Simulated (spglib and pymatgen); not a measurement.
Space group P-3m1 (No. 164); a = b = 3.3328 Å, c = 5.6499 Å, α = β = 90.00°, γ = 120.00°

```
atom  site  symmetry       x       y       z
----  ----  --------  ------  ------  ------
Sc      2d       3m.  0.3333  0.6667  0.2824
C       1b      -3m.  0.0000  0.0000  0.5000
```

Which lines does a powder of this crystal give with Cu Kα radiation (λ = 1.54184 Å)?

Simulated powder pattern, Cu Kα, λ = 1.54184 Å (kinematic, ideal powder, no thermal factors, no anomalous dispersion; the 30 strongest lines at most, above 1 %, up to 2θ = 90°):

```
2θ (°)  I/Imax (%)                    hkl
------  ----------  ---------------------
15.68           22                 (0001)
30.98           14             (1 0 -1 0)
31.67           19                 (0002)
34.91          100  (1 0 -1 1)+(0 1 -1 1)
44.90           28  (1 0 -1 2)+(0 1 -1 2)
48.33          1.9                 (0003)
55.11           20             (1 1 -2 0)
57.67          2.6             (1 1 -2 1)
58.52           17  (0 1 -1 3)+(1 0 -1 3)
64.58          1.6             (2 0 -2 0)
64.97           13             (1 1 -2 2)
66.16          1.8                 (0004)
66.92           12  (2 0 -2 1)+(0 2 -2 1)
73.72          5.3  (0 2 -2 2)+(2 0 -2 2)
74.84          5.4  (1 0 -1 4)+(0 1 -1 4)
76.30          2.6             (1 1 -2 3)
84.60          5.5  (2 0 -2 3)+(0 2 -2 3)
86.04          1.2                 (0005)
89.93          1.2             (2 1 -3 0)
```

Structure: Materials Project mp-29941, relaxed with DFT. (spglib and pymatgen; tolerance 0.01 Å.)
